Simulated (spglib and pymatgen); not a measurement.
Na2GaNiF7: orthorhombic, a = 7.2317 Å, b = 10.3503 Å, c = 7.5222 Å, α = 90.00°, β = 90.00°, γ = 90.00°.

### Question
Compute d for (3 1 -1) and (-2 3 1) and their interplanar angle.

### Answer
d(3 1 -1) = 2.241 Å, d(-2 3 1) = 2.369 Å, angle between normals 123.7°; both lie in the zone [4 -1 11].

### Question
Give the spacings of the planes (-2 2 1) and (120) and the angle between them.

### Answer
d(-2 2 1) = 2.758 Å, d(120) = 4.209 Å, angle between normals 90.6°; both lie in the zone [-2 1 -6].

### Question
Give the spacings of the planes (3 -1 1) and (2 -1 -1) and the angle between them.

### Answer
d(3 -1 1) = 2.241 Å, d(2 -1 -1) = 3.108 Å, angle between normals 42.2°; both lie in the zone [2 5 -1].

Coordinates from mp-558993 of the Materials Project (computed, not measured). By spglib and pymatgen, symprec 0.01 Å.
